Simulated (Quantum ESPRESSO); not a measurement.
Worked example: self-consistent single point of a (001) slab of Al (cut from a parent of space group no. 225; 4 atoms in the cell) in Quantum ESPRESSO

Method: PBEsol, PseudoDojo standard norm-conserving (PBESOL) pseudopotentials (plane waves; Quantum ESPRESSO).

Input:

```fortran
&CONTROL
  calculation = 'scf'
  prefix = 'Al'
  outdir = './tmp/'
  pseudo_dir = './'
  tprnfor = .true.
  tstress = .true.
/
&SYSTEM
  ibrav = 0
  nat = 4
  ntyp = 1
  ecutwfc = 40
  occupations = 'smearing'
  smearing = 'gaussian'
  degauss = 0.0073499
/
&ELECTRONS
  conv_thr = 1e-10
  mixing_beta = 0.5
  mixing_mode = 'local-TF'
/
ATOMIC_SPECIES
Al    26.9815  Al.upf
ATOMIC_POSITIONS {crystal}
Al    0.0000000000    0.0000000000    0.4494580000
Al    0.0000000000    0.5000000000    0.3483750000
Al    0.0000000000    0.0000000000    0.6516250000
Al    0.0000000000    0.5000000000    0.5505420000
K_POINTS {automatic}
13 13 1  0 0 0
CELL_PARAMETERS {bohr}
   5.4280001875     0.0000000000     0.0000000000
  -5.4280001875     5.4280001875     0.0000000000
   0.0000000000     0.0000000000    37.9708528372
```

The program printed (abridged):

```
     Message from routine setup:
     using ibrav=0 with symmetry is DISCOURAGED, use correct ibrav instead
     G-vector sticks info
     --------------------
     sticks:   dense  smooth     PW     G-vecs:    dense   smooth      PW
     Sum         373     373    121                38213    38213    6693

     bravais-lattice index     =            0
     lattice parameter (alat)  =       5.4280  a.u.
     unit-cell volume          =    1118.7423 (a.u.)^3
     number of atoms/cell      =            4
     number of atomic types    =            1
     number of electrons       =        12.00
     number of Kohn-Sham states=           10
     kinetic-energy cutoff     =      40.0000  Ry
     charge density cutoff     =     160.0000  Ry
     scf convergence threshold =      1.0E-10
     mixing beta               =       0.5000
     number of iterations used =            8  local-TF  mixing
     Exchange-correlation= PBESOL
                           (   1   4  10   8   0   0   0)

     crystal axes: (cart. coord. in units of alat)
               a(1) = (   1.000000   0.000000   0.000000 )
               a(2) = (  -1.000000   1.000000   0.000000 )
               a(3) = (   0.000000   0.000000   6.995367 )

     reciprocal axes: (cart. coord. in units 2 pi/alat)
               b(1) = (  1.000000  1.000000 -0.000000 )
               b(2) = (  0.000000  1.000000  0.000000 )
               b(3) = (  0.000000 -0.000000  0.142952 )

     ./Al.upf
     Pseudo is Norm-conserving + core correction, Zval =  3.0
     Using radial grid of 1876 points,  6 beta functions with:

     atomic species   valence    mass     pseudopotential
     Al                3.00    26.98150     Al( 1.00)

     16 Sym. Ops., with inversion, found ( 8 have fractional translation)

   Cartesian axes

     site n.     atom                  positions (alat units)
         1        Al     tau(   1) = (   0.0000000   0.0000000   3.1441236  )
         2        Al     tau(   2) = (  -0.5000000   0.5000000   2.4370109  )
         3        Al     tau(   3) = (   0.0000000   0.0000000   4.5583560  )
         4        Al     tau(   4) = (  -0.5000000   0.5000000   3.8512433  )

     number of k points=    28  Gaussian smearing, width (Ry)=  0.0073
                       cart. coord. in units 2pi/alat
        k(    1) = (   0.0000000   0.0000000   0.0000000), wk =   0.0118343
        k(    2) = (   0.0000000   0.0769231   0.0000000), wk =   0.0473373
        k(    3) = (   0.0000000   0.1538462   0.0000000), wk =   0.0473373
   [... 25 lines left out ...]

     Dense  grid:    38213 G-vectors     FFT dimensions: (  24,  32, 160)

     Initial potential from superposition of free atoms

     starting charge      11.9907, renormalised to      12.0000

     negative rho (up, down):  1.296E-05 0.000E+00

     Self-consistent Calculation

     iteration #  1     ecut=    40.00 Ry     beta= 0.50
     Davidson diagonalization with overlap
     ethr =  1.00E-02,  avg # of iterations =  3.3

     total energy              =     -18.48132585 Ry
     estimated scf accuracy    <       0.28131114 Ry

     iteration #  2     ecut=    40.00 Ry     beta= 0.50
     Davidson diagonalization with overlap
     ethr =  2.34E-03,  avg # of iterations =  1.2

     total energy              =     -18.45264376 Ry
     estimated scf accuracy    <       0.14706577 Ry

     iteration #  3     ecut=    40.00 Ry     beta= 0.50
     Davidson diagonalization with overlap
     ethr =  1.23E-03,  avg # of iterations =  2.4

     total energy              =     -18.46864725 Ry
     estimated scf accuracy    <       0.02735413 Ry

   [... 12 blocks of this kind left out ...]

     iteration # 16     ecut=    40.00 Ry     beta= 0.50
     Davidson diagonalization with overlap
     c_bands:  1 eigenvalues not converged
     ethr =  5.24E-11,  avg # of iterations =  2.8

     total energy              =     -18.47285928 Ry
     estimated scf accuracy    <          4.9E-10 Ry

     iteration # 17     ecut=    40.00 Ry     beta= 0.50
     Davidson diagonalization with overlap
     ethr =  4.12E-12,  avg # of iterations =  3.3

     End of self-consistent calculation

          k = 0.0000 0.0000 0.0000 (  4829 PWs)   bands (ev):

    -9.9846  -8.6137  -6.4761  -3.6619  -1.3517   2.0754   4.0866   5.2368
     5.4227   6.4910

          k = 0.0000 0.0769 0.0000 (  4825 PWs)   bands (ev):

    -9.8789  -8.5088  -6.3723  -3.5586  -1.2533   2.1709   4.1897   4.3831
     5.4921   5.6744

   [... 26 blocks of this kind left out ...]

     the Fermi energy is     0.4785 ev

!    total energy              =     -18.47285928 Ry
     estimated scf accuracy    <          7.7E-12 Ry
     smearing contrib. (-TS)   =      -0.00122615 Ry
     internal energy E=F+TS    =     -18.47163313 Ry

     The total energy is F=E-TS. E is the sum of the following terms:
     one-electron contribution =    -126.48199327 Ry
     hartree contribution      =      65.89659263 Ry
     xc contribution           =      -8.39977411 Ry
     ewald contribution        =      50.51354162 Ry

     convergence has been achieved in  17 iterations

     Forces acting on atoms (cartesian axes, Ry/au):

     atom    1 type  1   force =     0.00000000   -0.00000000    0.00015021
     atom    2 type  1   force =     0.00000000    0.00000000   -0.00010648
     atom    3 type  1   force =     0.00000000    0.00000000    0.00010648
     atom    4 type  1   force =     0.00000000   -0.00000000   -0.00015021

     Total force =     0.000260     Total SCF correction =     0.000003

          total   stress  (Ry/bohr**3)                   (kbar)     P=      -18.45
  -0.00018828   0.00000000   0.00000000          -27.70        0.00        0.00
   0.00000000  -0.00018828   0.00000000            0.00      -27.70        0.00
   0.00000000   0.00000000   0.00000037            0.00        0.00        0.05

   JOB DONE.
```

The run converged in 17 iterations.

The starting cell has typed, rounded lattice constants, without a prior relaxation at this level. The slab is cut from that crystal, and its faces are unrelaxed. Its lattice was rescaled by up to half a per cent.

Cost on one core of a shared machine: roughly 70 s.
